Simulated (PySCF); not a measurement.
A small calculation by hand: dipole moment from atomic charges

C2HO3, SMILES O=[C]C(=O)O, multiplicity 2. Atoms are numbered in the order given.

```xyz
6

O      0.0880     2.0800     0.0000
C      0.0789     0.9139     0.0000
C     -0.1037    -0.4828     0.0000
O     -1.2309    -0.9637     0.0000
O      1.0595    -1.1750     0.0000
H      0.8165    -2.1162     0.0000
```
Charge 0, spin multiplicity 2.

Coordinates come from a B3LYP-D3(BJ)/def2-SVP optimisation. A frequency run showed that this geometry is not a minimum. The isomer is the one that the SMILES or the coordinates give; other isomers of the formula were not compared. The values are those of a single conformer.

Charges (e) from B3LYP/def2-TZVP run with PySCF:

```csv
atom,ESP fit,Mulliken
O1,-0.234,-0.091
C2,0.406,0.157
C3,0.352,0.296
O4,-0.444,-0.318
O5,-0.533,-0.378
H6,0.454,0.334
```

The dipole moment of the full density is 1.81 D.

Q: What dipole moment does each set of point charges give, and which comes closer to that of the density?

A: 
μ = Σ q r, and 1 e Å = 4.8032 D.
ESP fit: Σ q r = (0.327, -0.192, 0.000) e Å, |μ| = 1.82 D.
Mulliken: Σ q r = (0.237, -0.145, 0.000) e Å, |μ| = 1.34 D.
ESP fit comes closer in size. Point charges leave out the atoms' own dipoles (lone pairs, polarised bonds); fits to the potential absorb them, partitions of the density don't.
